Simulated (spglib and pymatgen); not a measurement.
Space group P4₂/mnm (No. 136); a = b = 9.364 Å, c = 4.530 Å, α = β = γ = 90.00°

| atom | site | symmetry | x | y | z |
|---|---|---|---|---|---|
| Na | 8i | m.. | 0.1526 | 0.5217 | 0.0000 |
| Na | 4g | m.2m | 0.3529 | 0.3529 | 0.5000 |
| Cu | 4f | m.2m | 0.1717 | 0.1717 | 0.0000 |
| O | 8i | m.. | 0.0332 | 0.3033 | 0.0000 |

Task: Expand the sites to the full conventional cell.

Result: 24 atoms, in fractional coordinates:

| atom | x | y | z |
|---|---|---|---|
| Na | 0.0217 | 0.3474 | 0.5000 |
| Na | 0.1526 | 0.5217 | 0.0000 |
| Na | 0.3474 | 0.0217 | 0.5000 |
| Na | 0.4783 | 0.8474 | 0.0000 |
| Na | 0.5217 | 0.1526 | 0.0000 |
| Na | 0.6526 | 0.9783 | 0.5000 |
| Na | 0.8474 | 0.4783 | 0.0000 |
| Na | 0.9783 | 0.6526 | 0.5000 |
| Na | 0.1471 | 0.8529 | 0.0000 |
| Na | 0.3529 | 0.3529 | 0.5000 |
| Na | 0.6471 | 0.6471 | 0.5000 |
| Na | 0.8529 | 0.1471 | 0.0000 |
| Cu | 0.1717 | 0.1717 | 0.0000 |
| Cu | 0.3283 | 0.6717 | 0.5000 |
| Cu | 0.6717 | 0.3283 | 0.5000 |
| Cu | 0.8283 | 0.8283 | 0.0000 |
| O | 0.0332 | 0.3033 | 0.0000 |
| O | 0.1967 | 0.5332 | 0.5000 |
| O | 0.3033 | 0.0332 | 0.0000 |
| O | 0.4668 | 0.8033 | 0.5000 |
| O | 0.5332 | 0.1967 | 0.5000 |
| O | 0.6967 | 0.9668 | 0.0000 |
| O | 0.8033 | 0.4668 | 0.5000 |
| O | 0.9668 | 0.6967 | 0.0000 |

Structure: Materials Project mp-755401, relaxed with DFT. By spglib and pymatgen, symprec 0.01 Å.
